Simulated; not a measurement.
Checking a run of the unnamed code on a (001) slab of Si (cut from a parent of space group no. 227; 4 atoms in the cell). The aim is a self-consistent single point with DFT, PBEsol, plane waves, PAW files made with PBE.

Input:

Input for the unnamed code:
```yaml
crystal:
  lattice:
    - [3.852741, 0.000000, 0.000000]
    - [-3.852741, 3.852741, 0.000000]
    - [0.000000, 0.000000, 20.082800]
  atoms:
    - { symbol: Si, position_ang: [1.926370, 0.000000, 8.000003] }
    - { symbol: Si, position_ang: [0.000000, 0.000000, 9.360894] }
    - { symbol: Si, position_ang: [0.000000, 1.926370, 10.721906] }
    - { symbol: Si, position_ang: [-1.926370, 1.926370, 12.082797] }
basis:
  ecutrho_ratio: 1
kpoints:
  mp_grid: { grid: [12, 12, 1] }
hamiltonian:
  xc: pbesol
  pseudopotentials: { paw: { folder: ./paw }, kind: paw }
scf:
  occupations: { method: cold, width: 0.2 }
output:
  forces: true
  eigenvalues: true
  stress: true
```

Log, with long lists cut:

```
   [... lines left out ...]
settings of this run that can trade accuracy for cost: basis.ecutrho_ratio < 4. Do not mix this run's numbers with those of runs without the same settings …
Pseudopotentials: kind: paw
Pseudopotential: Si, paw, valence charge 4
Crystal: 4 atoms, lattice volume = 298.101 Å³
Basis set: ecut = 420 eV, 5891 PW (Γ), exchange–correlation on 40×60×216 points (8 copies of the dense FFT grid, shifted against one another)
Bands: 12, of which v1, the nominal top of the filled ones, is band 8 counted from 1 (7 counted from 0)
Symmetry: 8 space group operations
Space group: Pmma (ITA 51), of the structure as read, at distance tolerance 6.7e-5 Å
k-points: 49 of 144
PAW frozen core: Si, regenerated for the run's functional, and the local potential with it
Initial density: superposition of atomic densities (neutral atoms: chi_scale 0, normalization atom)
Initial wavefunctions: pseudopotential atomic-orbital guess
Eigensolver: davidson
Functional: x = pbesol(κ = 0.804, μ = 0.12345679012345678), c = pbesol(β = 0.046)
SCF iter   1: F=—  HF=-2482.645507 eV  |F-HF|=—  |Δ(HF+E_count)|=         —  Δρ=2.10e-2  dr2=2.28e0  ethr=3.10e-3  ⟨swp⟩=9.3  Hψ=5583  notcnv=0
all-band conjugate gradients solve this SCF's bands
preconditioner: auto → LDOS
SCF iter   2: F=—  HF=-2482.045673 eV  |F-HF|=—  |Δ(HF+E_count)|=   6.00e-1  S|Δr|=    0.00e0  Δρ=3.17e-3  dr2=1.98e-2  ethr=3.10e-3  ⟨swp⟩=3.0  Hψ=1788  notcnv=0
   [... lines left out ...]
SCF iter   5: F=—  HF=-2482.052656 eV  |F-HF|=—  |Δ(HF+E_count)|=   3.38e-5  S|Δr|=    0.00e0  Δρ=5.49e-5  dr2=2.21e-5  ethr=2.68e-6  ⟨swp⟩=2.6  Hψ=993  notcnv=0
SCF iter   6: F=—  HF=-2482.052521 eV  |F-HF|=—  |Δ(HF+E_count)|=   1.36e-4  S|Δr|=    0.00e0  Δρ=1.66e-5  dr2=1.84e-6  ethr=1.38e-7  ⟨swp⟩=2.1  Hψ=950  notcnv=0
SCF iter   7: F=-2482.052521 eV  HF=-2482.052521 eV  |F-HF|=1.05e-8  |Δ(HF+E_count)|=   6.04e-7  S|Δr|=    0.00e0  Δρ=3.88e-6  dr2=8.65e-8  ethr=6.25e-10  ⟨swp⟩=6.8  Hψ=4327  notcnv=0
SCF 1 converged in 7 iterations: F = -2482.052521 eV  dr2 = 8.65e-8
Stability not checked (fill_not_monotonic)
Free energy (F): -2482.052521 eV
Internal energy: -2482.060852 eV  (E = F + TS)
E sigma→0 (E₀):  -2482.055298 eV
Entropy (-TS):   0.008331 eV (2.083 meV/atom)
Fermi energy:    -2.266965 eV
--- Forces (eV/Å), atoms counted from 1 ---
  atom   1  Si     0.00000000     0.00000000     0.24531425
  atom   2  Si     0.00000000    -0.00000000    -0.37423974
  atom   3  Si     0.00000000     0.00000000     0.37423974
   [... lines left out ...]
  P = ⅓ Tr σ = -0.9761 GPa (-9.761 kbar)
  The stress holds the Pulay correction, which leaves out the density cutoff's part. Without it, at fixed plane waves, as pw.x and ABINIT print it …
settings of this run that can trade accuracy for cost: basis.ecutrho_ratio < 4. Do not mix this run's numbers with those of runs without the same settings …
```

### Question
Can these results be used? Check the input.

### Answer
The run is not sound. The fault is a density cutoff or grid that is too coarse. The density and potential grid has to resolve products of orbitals and any augmentation charge. To fix it, restore the density cutoff. The run converged in 7 iterations, and against the sound input the free energy hardly moves (within 1 meV/atom) and the largest force moves little (0.377 to 0.374 eV/Å). The full log also holds (shortened here): “WARN basis.ecutrho_ratio = 1 (ecutrho = 420 eV) is below the records' recommended cutoff”.

An input that runs soundly differs in these lines (not the only fix; some lines may just follow from the change or write a value another way):
```diff
-basis:
-  ecutrho_ratio: 1
```

With that input, the run converged in 8 iterations: free energy E − TS (on the zero of these files) -2482.0494 eV; Fermi level (on the code's own zero) -2.27 eV; pressure averaged over the cell with its vacuum -1.01 GPa; largest force (vector length) 0.377 eV/Å (DFT, PBEsol, plane waves, PAW files made with PBE).

On the sound input: the starting cell comes from a database of computed structures (which also holds hypothetical and non-ambient phases and stackings), without a prior relaxation at this level. The slab is cut from that crystal, and its faces are unrelaxed. Its lattice was rescaled in the plane by a random factor within 2.5 % of one. Spin polarisation is off, though cut faces can carry moments; the slab shows no gap.
